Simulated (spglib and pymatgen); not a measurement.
Ho2NiGe6 structure problem

Space group Amm2 (No. 38); a = 4.0549 Å, b = 3.9881 Å, c = 21.4365 Å, α = 90.00°, β = 90.00°, γ = 90.00°

| atom | site | symmetry | x | y | z |
|---|---|---|---|---|---|
| Ho | 2a | mm2 | 0.0000 | 0.0000 | 0.3388 |
| Ho | 2a | mm2 | 0.0000 | 0.0000 | 0.0026 |
| Ni | 2b | mm2 | 0.5000 | 0.5000 | 0.2815 |
| Ge | 2a | mm2 | 0.0000 | 0.0000 | 0.7244 |
| Ge | 2b | mm2 | 0.5000 | 0.5000 | 0.7236 |
| Ge | 2b | mm2 | 0.5000 | 0.5000 | 0.6062 |
| Ge | 2a | mm2 | 0.0000 | 0.0000 | 0.6076 |
| Ge | 2b | mm2 | 0.5000 | 0.5000 | 0.9643 |
| Ge | 2b | mm2 | 0.5000 | 0.5000 | 0.3889 |

### Question
Which reflections appear in the electron diffraction pattern down [011]?

### Answer
one of each Friedel pair, out to 0.91 1/Å (kinematic intensities, thin crystal, no double diffraction; above 0.5 % of the strongest):

```json
[
 {"hkl": "100", "g (1/Å)": "0.247", "d (Å)": "4.055", "I (%)": "1.0"},
 {"hkl": "0 1 -1", "g (1/Å)": "0.255", "d (Å)": "3.921", "I (%)": "1.7"},
 {"hkl": "1 1 -1", "g (1/Å)": "0.355", "d (Å)": "2.819", "I (%)": "2.0"},
 {"hkl": "1 -1 1", "g (1/Å)": "0.355", "d (Å)": "2.819", "I (%)": "2.0"},
 {"hkl": "200", "g (1/Å)": "0.493", "d (Å)": "2.027", "I (%)": "100"},
 {"hkl": "2 1 -1", "g (1/Å)": "0.555", "d (Å)": "1.801", "I (%)": "0.5"},
 {"hkl": "2 -1 1", "g (1/Å)": "0.555", "d (Å)": "1.801", "I (%)": "0.5"},
 {"hkl": "0 3 -3", "g (1/Å)": "0.765", "d (Å)": "1.307", "I (%)": "1.6"},
 {"hkl": "1 3 -3", "g (1/Å)": "0.804", "d (Å)": "1.244", "I (%)": "18"},
 {"hkl": "1 -3 3", "g (1/Å)": "0.804", "d (Å)": "1.244", "I (%)": "18"},
 {"hkl": "2 3 -3", "g (1/Å)": "0.910", "d (Å)": "1.098", "I (%)": "1.1"},
 {"hkl": "2 -3 3", "g (1/Å)": "0.910", "d (Å)": "1.098", "I (%)": "1.1"}
]
```

Coordinates from mp-12987 of the Materials Project (computed, not measured). Analysis: spglib and pymatgen, 0.01 Å.
